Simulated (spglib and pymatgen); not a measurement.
La(PRu)$_{2}$ structure problem

Space group I4/mmm (No. 139); a = 4.0254 Å, b = 4.0254 Å, c = 10.9512 Å, α = 90.00°, β = 90.00°, γ = 90.00°

```
atom  site  symmetry       x       y       z
----  ----  --------  ------  ------  ------
La      2a     4/mmm  0.0000  0.0000  0.0000
P       4e       4mm  0.0000  0.0000  0.3549
Ru      4d      -4m2  0.0000  0.5000  0.2500
```

Task: Compute the powder pattern for neutron radiation (λ = 1.5401 Å).

Result: Simulated powder pattern, neutron, λ = 1.5401 Å (kinematic, ideal powder, no thermal factors, coherent scattering alone; the 30 strongest lines at most, above 1 %, up to 2θ = 90°):

| 2θ (°) | I/Imax (%) | hkl |
|---|---|---|
| 16.17 | 20 | (002) |
| 23.52 | 2.1 | (101) |
| 31.39 | 3.2 | (110) |
| 32.67 | 13 | (004) |
| 33.09 | 91 | (103) |
| 35.50 | 100 | (112) |
| 44.99 | 89 | (200) |
| 45.94 | 36 | (114) |
| 47.19 | 15 | (105) |
| 48.11 | 11 | (202) |
| 51.38 | 1.0 | (211) |
| 56.70 | 20 | (204) |
| 56.97 | 71 | (213) |
| 60.16 | 90 | (116) |
| 65.51 | 49 | (220) |
| 67.24 | 17 | (215) |
| 67.98 | 6.2 | (222) |
| 68.46 | 17 | (008) |
| 74.45 | 1.5 | (310) |
| 75.15 | 14 | (224) |
| 75.39 | 24 | (303) |
| 76.79 | 59 | (312) |
| 82.77 | 9.6 | (109) |
| 83.69 | 30 | (314) |
| 84.60 | 6.5 | (305) |
| 85.74 | 52 | (208) |
| 89.36 | 3.9 | (0 0 10) |

The structure is the DFT-relaxed one (GGA, GGA+U or r2SCAN) of Materials Project entry mp-9886. By spglib and pymatgen, symprec 0.01 Å.
